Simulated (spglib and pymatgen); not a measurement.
## Yb(Al$_{2}$Cu)$_{4}$: one structure

A powder of Yb(Al2Cu)4 is tetragonal.

Simulated powder pattern, Mo Kα, λ = 0.71073 Å (kinematic, ideal powder, no thermal factors, no anomalous dispersion; the 18 strongest lines at most, above 1 %, up to 2θ = 45°):

```json
[
 {"2θ (°)": "6.51", "I/Imax (%)": "39"},
 {"2θ (°)": "9.20", "I/Imax (%)": "37"},
 {"2θ (°)": "13.03", "I/Imax (%)": "54"},
 {"2θ (°)": "13.05", "I/Imax (%)": "49"},
 {"2θ (°)": "14.60", "I/Imax (%)": "24"},
 {"2θ (°)": "15.99", "I/Imax (%)": "40"},
 {"2θ (°)": "18.46", "I/Imax (%)": "100"},
 {"2θ (°)": "18.48", "I/Imax (%)": "69"},
 {"2θ (°)": "18.49", "I/Imax (%)": "64"},
 {"2θ (°)": "20.66", "I/Imax (%)": "17"},
 {"2θ (°)": "21.69", "I/Imax (%)": "17"},
 {"2θ (°)": "24.54", "I/Imax (%)": "15"},
 {"2θ (°)": "26.24", "I/Imax (%)": "43"},
 {"2θ (°)": "29.38", "I/Imax (%)": "18"},
 {"2θ (°)": "29.44", "I/Imax (%)": "17"},
 {"2θ (°)": "32.30", "I/Imax (%)": "26"},
 {"2θ (°)": "32.31", "I/Imax (%)": "17"},
 {"2θ (°)": "37.47", "I/Imax (%)": "20"}
]
```

Q: What lattice and cell parameters give these lines?

A: Centring I, a = b = 8.8464 Å, c = 5.1213 Å, α = β = γ = 90.00°. Lines: 6.51° (110), 9.20° (101), 13.03° (211), 13.05° (220), 14.60° (310), 15.99° (301), 18.46° (202), 18.48° (321), 18.49° (400), 20.66° (222), 21.69° (312), 24.54° (431)+(501), 26.24° (422), 29.38° (323), 29.44° (620), 32.30° (602), 32.31° (631), 37.47° (642). The structure behind the pattern has space group I4/mmm (No. 139); the lines alone need not fix it.

The structure is the DFT-relaxed one (GGA, GGA+U or r2SCAN) of Materials Project entry mp-1104848. Analysis: spglib and pymatgen, 0.01 Å.
